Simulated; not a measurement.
Some atoms of an NVE trajectory of Mo, cell Mo48, held well above this temperature first [in the run: it was liquid; mean temperature 3008 K (target 3130 K); density 8.50 g/cm³, volume +4 % from the start cell's; mean pressure -3.3 GPa against a target of 0]; time step 2.0 fs, velocity Verlet. Calculation: PBE (plane waves, PAW). On the run's last frame a denser k-mesh moved the forces by 0.066 eV/Å rms, the static pressure by 0.01 GPa and the free energy by 1 meV/atom, which is about how far such values are converged.

| atom | mass (u) | x y z (Å) | v (Å/fs) | F (eV/Å) |
|---|---|---|---|---|
| Mo3 | 95.950 | 1.38963 -3.66124 1.87592 | 0.002425 -0.006824 0.000590 | -0.3465 0.3553 -0.6521 |
| Mo9 | 95.950 | 3.10635 5.08413 6.16541 | 0.001093 -0.000932 0.003208 | 0.9389 1.6146 1.6680 |
| Mo20 | 95.950 | 3.48930 7.98186 6.22951 | 0.006787 -0.000176 0.000373 | 0.8492 -0.6166 0.2013 |
| Mo23 | 95.950 | 8.66953 6.07854 4.02183 | -0.002025 0.003143 -0.009702 | 1.0887 -0.7928 0.1926 |
| Mo34 | 95.950 | -4.60323 8.18352 -0.82642 | -0.003508 0.004404 -0.001875 | 1.8728 0.5600 0.0708 |
| Mo39 | 95.950 | 3.94894 9.70741 13.87954 | 0.005902 -0.001148 0.008402 | 0.3681 0.7134 0.3820 |

Problem. Give their positions one step later.

Solution. x' = x + vΔt + FΔt²/(2m), with 1 eV/(Å·u) = 0.0096485 Å/fs².
```csv
atom,x' y' z' (Å)
Mo3,1.39441 -3.67482 1.87697
Mo9,3.10872 5.08259 6.17216
Mo20,3.50304 7.98138 6.23029
Mo23,8.66570 6.08467 4.00246
Mo34,-4.60987 8.19244 -0.83015
Mo39,3.96082 9.70526 13.89643
```
